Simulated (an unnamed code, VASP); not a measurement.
# ZnCu2GeTe4: VASP beside the unnamed code, part 2 of 2

One calculation is typed for both programs; each brings its own data sets. How far apart do they land? The cell is taken from a series of runs on this material, whose earlier steps may have relaxed, scaled, displaced or heated it; both programs get it as it stands.

VASP 6.6.1 and the unnamed code.

So far: Starting point; VASP: relaxation of cell and atoms, PBE.

**3. The unnamed code: relaxation of cell and atoms, PBE**

Level of this step: the unnamed code beside VASP: Kohn-Sham DFT, plane waves, PBE (unnamed code).

The unnamed code runs on its default PAW (the set named soft_2) files.

The same cell, functional, mesh and smearing now go to the unnamed code, which takes its cutoff from its data sets.

File input.yaml:

```yaml
crystal:
  lattice:
    - [-3.046623, 3.046623, 6.033623]
    - [3.046623, -3.046623, 6.033623]
    - [3.046623, 3.046623, -6.033623]
  atoms:
    - { symbol: Zn, position: [0.0, 0.0, 0.0] }
    - { symbol: Cu, position: [0.75, 0.25, 0.5] }
    - { symbol: Cu, position: [0.25, 0.75, 0.5] }
    - { symbol: Ge, position: [0.5, 0.5, 0.0] }
    - { symbol: Te, position: [0.384485, 0.384485, 0.50251] }
    - { symbol: Te, position: [0.615515, 0.118025, 0.0] }
    - { symbol: Te, position: [0.118025, 0.615515, 0.0] }
    - { symbol: Te, position: [0.881975, 0.881975, 0.49749] }
kpoints:
  mp_grid: { grid: [8, 8, 8] }
hamiltonian:
  xc: pbe
scf:
  occupations: { method: gaussian, width: 0.1 }
output:
  forces: true
  stress: true
  eigenvalues: true
relax:
  adjacent_minimum: "off"
  f_tol: 0.005
  max_steps: 60
  cell: { stress_tol: 0.03 }
```

The run is started by

```bash
dft run input.yaml --threads 4 --pin off --max-ram 16384MiB --backend cpu --events-out ev --progress --plain --runs-dir out
```

Numbers of over 12 decimals in the logs are rounded to 6 here.

What it wrote:

```text
Engine: dft, aarch64-unknown-linux-gnu
Pseudopotentials: kind: paw
Pseudopotential: Zn, paw, valence charge 12, recommended cutoff 420 eV (normal), Zn.paw
Pseudopotential: Cu, paw, valence charge 19, recommended cutoff 420 eV (normal), Cu.paw
Pseudopotential: Ge, paw, valence charge 14, recommended cutoff 420 eV (normal), Ge.paw
Pseudopotential: Te, paw, valence charge 16, recommended cutoff 420 eV (normal), Te.paw
Functional definition: PBE
  parameter kappa = 0.804
  parameter beta = 0.066725
  exchange = pbe_x(kappa = kappa, mu = beta*pi^2/3)
  correlation = pbe_c(beta = beta)
Crystal: 8 atoms, lattice volume = 224.014 Å³
Basis set: ecut = 420 eV, 4365 PW (Γ), exchange–correlation on 100×100×100 points (8 copies of the dense FFT grid, shifted against one another)
Bands: 77, of which v1, the nominal top of the filled ones, is band 64 counted from 1 (63 counted from 0)
Symmetry: 8 space group operations
Space group: I-42m (ITA 121), of the structure as read, at distance tolerance 6.1e-5 Å
k-points: 59 of 512 (time reversal used)
Non-local potential: Zn, projectors of the file, l = 0: 2, l = 1: 2, l = 2: 3, l = 3: 1
Non-local potential: Cu, projectors of the file, l = 0: 3, l = 1: 2, l = 2: 3, l = 3: 1
Non-local potential: Ge, projectors of the file, l = 0: 2, l = 1: 2, l = 2: 3, l = 3: 1
Non-local potential: Te, projectors of the file, l = 0: 2, l = 1: 2, l = 2: 2, l = 3: 2
PAW form: soft (Blöchl's): semilocal exchange-correlation on the pseudo side does not see the compensation charge
PAW one-centre angular grid: Zn, 590 points (default); XC on 64 Gauss nodes
PAW one-centre angular grid: Cu, 590 points (default); XC on 64 Gauss nodes
PAW one-centre angular grid: Ge, 590 points (default); XC on 64 Gauss nodes
PAW one-centre angular grid: Te, 590 points (default); XC on 64 Gauss nodes
Initial density: superposition of atomic densities (neutral atoms: chi_scale 0, normalization atom), corrected by the library's trained network
Initial wavefunctions: pseudopotential atomic-orbital guess
Functional: x = pbe(κ = 0.804, μ = 0.219515), c = pbe(β = 0.066725)
SCF iter   1: F=—  HF=-48785.660321 eV  |F-HF|=—  |Δ(HF+E_count)|=         —  Δρ=1.17e-3  dr2=3.59e-3  ethr=1.77e-3  ⟨swp⟩=6.6  Hψ=17840  notcnv=0  defer=94
preconditioner: auto → Kerker (q_TF=auto, 2.485 Å⁻¹)  [metal: Δε(μ)=0.025 eV  Ē_g=8.630 eV  σ=0.100 eV  W_gap=0.14  n_scr=60 (ndim 8)  ℏωp=19.5 eV  f_vac=0.124  D(μ)=0.74/eV (n_scr^D=0)]
SCF iter   2: F=—  HF=-48785.660880 eV  |F-HF|=—  |Δ(HF+E_count)|=   5.59e-4  Δρ=1.23e-3  dr2=2.24e-3  ethr=2.81e-6  ⟨swp⟩=3.1  Hψ=9389  notcnv=0  defer=119
SCF iter   3: F=—  HF=-48785.660839 eV  |F-HF|=—  |Δ(HF+E_count)|=   4.15e-5  Δρ=7.13e-4  dr2=1.47e-3  ethr=1.75e-6  ⟨swp⟩=2.0  Hψ=7821  notcnv=0  defer=119
SCF iter   4: F=—  HF=-48785.660828 eV  |F-HF|=—  |Δ(HF+E_count)|=   1.14e-5  Δρ=2.02e-4  dr2=1.94e-4  ethr=1.15e-6  ⟨swp⟩=2.0  Hψ=5403  notcnv=0  defer=119
SCF iter   5: F=—  HF=-48785.660868 eV  |F-HF|=—  |Δ(HF+E_count)|=   4.06e-5  Δρ=1.13e-4  dr2=7.34e-5  ethr=1.52e-7  ⟨swp⟩=2.0  Hψ=5533  notcnv=0  defer=119
SCF iter   6: F=—  HF=-48785.660884 eV  |F-HF|=—  |Δ(HF+E_count)|=   1.62e-5  Δρ=5.40e-5  dr2=1.50e-5  ethr=5.73e-8  ⟨swp⟩=2.0  Hψ=6274  notcnv=0  defer=119
SCF iter   7: F=—  HF=-48785.660890 eV  |F-HF|=—  |Δ(HF+E_count)|=   5.44e-6  Δρ=4.70e-5  dr2=5.90e-6  ethr=1.17e-8  ⟨swp⟩=2.0  Hψ=6273  notcnv=0  defer=119
SCF iter   8: F=—  HF=-48785.660890 eV  |F-HF|=—  |Δ(HF+E_count)|=   5.71e-7  Δρ=2.92e-5  dr2=1.82e-6  ethr=4.61e-9  ⟨swp⟩=2.0  Hψ=6273  notcnv=0  defer=119
SCF iter   9: F=—  HF=-48785.660890 eV  |F-HF|=—  |Δ(HF+E_count)|=   1.15e-7  Δρ=1.05e-5  dr2=3.47e-7  ethr=1.42e-9  ⟨swp⟩=2.0  Hψ=6272  notcnv=0  defer=119
SCF iter  10: F=—  HF=-48785.660890 eV  |F-HF|=—  |Δ(HF+E_count)|=   5.54e-8  Δρ=1.09e-5  dr2=3.09e-7  ethr=2.71e-10  ⟨swp⟩=2.0  Hψ=6198  notcnv=0  defer=119
SCF iter  11: F=—  HF=-48785.660890 eV  |F-HF|=—  |Δ(HF+E_count)|=   3.11e-8  Δρ=8.97e-6  dr2=1.28e-7  ethr=2.41e-10  ⟨swp⟩=2.0  Hψ=5368  notcnv=0  defer=119
SCF iter  12: F=-48785.660890 eV  HF=-48785.660890 eV  |F-HF|=1.03e-8  |Δ(HF+E_count)|=   1.29e-8  Δρ=3.33e-6  dr2=2.14e-8  ethr=7.81e-11  ⟨swp⟩=10.4  Hψ=19603  notcnv=0
SCF 1 converged in 12 iterations: F = -48785.660890 eV  dr2 = 2.14e-8
  greatest PAW one-centre occupation: 1.000 electrons in one spin orbital (limit 2), on the Cu atom at site 2 (counted from 0), in its partial waves of l = 0
relax step   1: F+E_penalty+E_count = -48785.66089027 eV  Δ(F+E_penalty+E_count) = +0.000e0 eV  max|allowed force component| = 1.910e-2 eV/Å  Δτ_max = 0.0000 Å  P = +0.189 GPa  Ω = 224.014 Å³  (12 SCF iters, dr2 threshold 1.00e-7 eV, accepted)
[...]
relax step   3: F+E_penalty+E_count = -48785.66141194 eV  Δ(F+E_penalty+E_count) = -3.278e-4 eV  max|allowed force component| = 2.970e-3 eV/Å  Δτ_max = 0.0033 Å  P = -0.002 GPa  Ω = 224.877 Å³  energy of the carried Pulay correction = -2.108e-4 eV  (7 SCF iters, dr2 threshold 1.98e-8 eV, accepted)
[...]
relax step   4: F+E_penalty+E_count = -48785.66162895 eV  Δ(F+E_penalty+E_count) = -2.170e-4 eV  max|allowed force component| = 2.962e-3 eV/Å  Δτ_max = 0.0000 Å  P = -0.003 GPa  Ω = 224.877 Å³  stress off target by 4.51e-3 GPa  SCF on the basis re-selected at this cell (its energy is not comparable with the rows above)  (9 SCF iters)
basis re-selected at this cell: Δ(F+E_penalty+E_count) = -2.170e-4 eV, ΔP = -0.000 GPa vs the last step (what re-selecting the basis moved, of the pressure what is left beyond the Pulay correction that the steps carried, after the strain that the cell walked since its last selection, with what the two solves' SCF thresholds leave and, on support functions, any second-order correction that the steps lacked; it is no m [...]
SCF converged after 9 iterations
Free energy (F): -48785.661629 eV
Harris-Foulkes:  -48785.661629 eV  (|F-HF|=2.91e-11)
Internal energy: -48785.657377 eV  (E = F + TS)
E sigma→0 (E₀):  -48785.659503 eV
Entropy (-TS):   -0.004252 eV (-0.532 meV/atom)
Fermi energy:    8.075050 eV
--- Per-component energies (eV) ---
  E_band       = -2274.709089
  E_kinetic    = 1561.486384
  E_local      = -21759.985988  (includes V_loc(G=0)·N_el)
  E_nonlocal   = 582.365571
  E_hartree    = 10626.740943
  E_xc         = -884.752710
  E_vxc        = -758.497160  (∫ρ·V_xc dr)
  E_paw        = -25834.062831  (= ΣΔE_a)
  E_vpaw       = -3153.558751  (= ΣTr[D̂ρ^β])
  E_aug_tail   = -0.000250  (compensation charges beyond the density's cutoff)
  E_ewald      = -13077.448495
  E_smearing   = -0.004252  (= −TS)
  E_closure    = -0.000000  (closes the sum)
  Σ components = -48785.661629   (vs F -48785.661629, Δ=0.00e0)
--- Forces (eV/Å), atoms counted from 1 ---
  atom   1  Zn     0.00000000    -0.00000000    -0.00000000
  atom   2  Cu     0.00000000     0.00000000     0.00000000
  atom   3  Cu     0.00000000    -0.00000000    -0.00000000
  atom   4  Ge     0.00000000     0.00000000     0.00000000
  atom   5  Te     0.00100261     0.00100261     0.00296158
  atom   6  Te     0.00100261    -0.00100261    -0.00296158
  atom   7  Te    -0.00100261     0.00100261    -0.00296158
  atom   8  Te    -0.00100261    -0.00100261     0.00296158
  max |Σ_I F_I| component: 5.12e-17 eV/Å
--- Stress (GPa, compression-positive) ---
       -0.004507       0.000000       0.000000
        0.000000      -0.004507      -0.000000
        0.000000      -0.000000       0.000430
  P = ⅓ Tr σ = -0.0029 GPa (-0.029 kbar)
--- Band table (eV; the first three rows and the last of 59) ---
  k-point 0: bands = [... 60 lower, 6.1269, 7.7788, 8.1077, 8.1444, 8.1444, 9.4762, 10.4928, 10.7466, ... 9 higher]
  k-point 1: bands = [... 60 lower, 6.3858, 7.1442, 7.7938, 8.0939, 8.4873, 9.8433, 10.6028, 10.7422, ... 9 higher]
  k-point 2: bands = [... 60 lower, 6.4175, 6.9341, 7.1121, 7.9375, 8.6133, 10.0737, 10.6886, 10.8089, ... 9 higher]
  k-point 58: bands = [... 60 lower, 6.1749, 6.5628, 7.1843, 7.1843, 8.4353, 9.5996, 9.7389, 9.7389, ... 9 higher]
--- Relaxed structure (3 steps of the walk, 3 accepted, 1 SCFs on fresh bases) ---
  F+E_penalty+E_count = -48785.66162895 eV   max|allowed force component| = 2.962e-3 eV/Å   (the final SCF, on the basis selected at the relaxed cell)
  cell:  # Å, volume = 224.8770 Å³
    - [-3.051022, 3.051022, 6.039408]
    - [3.051022, -3.051022, 6.039408]
    - [3.051022, 3.051022, -6.039408]
  atoms:
    - { symbol: Zn, position: [0, 0, 0] }
    - { symbol: Cu, position: [0.75, 0.250000, 0.5] }
    - { symbol: Cu, position: [0.250000, 0.75, 0.5] }
    - { symbol: Ge, position: [0.5, 0.5, 0] }
    - { symbol: Te, position: [0.384084, 0.384084, 0.501560] }
    - { symbol: Te, position: [0.615916, 0.117476, 0.0] }
    - { symbol: Te, position: [0.117476, 0.615916, 0.0] }
    - { symbol: Te, position: [0.882524, 0.882524, 0.498440] }
```

It took 2.6 min on 4 threads of Arm Neoverse V1, shared host; peak memory 1.2 GiB.

**4. Comparison**

Known differences besides the potentials themselves: the data sets hold 128 valence electrons in the unnamed code (on its default PAW (the set named soft_2) files) and 72 in VASP; the cutoff is 420 eV in the unnamed code and 600 eV in VASP; the unnamed code adds a Pulay correction to the stress that steers its cell, VASP none. Total energies have different zeros and are not compared.

Both answers:

```csv
quantity,unnamed code,VASP,difference
volume (Å³),224.88,225.22,-0.15 %
"edge a after relaxation, in the typed setting (Å)",7.422,7.427,-0.06 %
```

**5. Outcome**

| Property | Result |
| --- | --- |
| difference in volume (relaxation of cell and atoms, PBE) | -0.15 % |

In words: The difference in volume is -0.15 % (relaxation of cell and atoms, PBE), within the 1.2 % picked in this series as the mark of a large difference, as far as the stopping tolerances let one tell. The data sets hold unlike numbers of valence electrons (128 in the unnamed code and 72 in VASP), so part of the differences may come from the potentials. How closely two codes agree says nothing of how well the functional describes the real material.

[Lines on the potential files, build, host, timing and source positions are cut from VASP's logs without a mark.]

[Logs are printed without paths, hosts, clocks, repeated set-up lines and the standing remarks that a program may print on its own settings, such as how far it seeks lower states.]

[Hosts, paths, dates, database ids (printed as entryN), source tags and the programs' standing remarks are cut or masked in the printed files.]

[VASP runs that did not converge can be left out without a line of their own.]
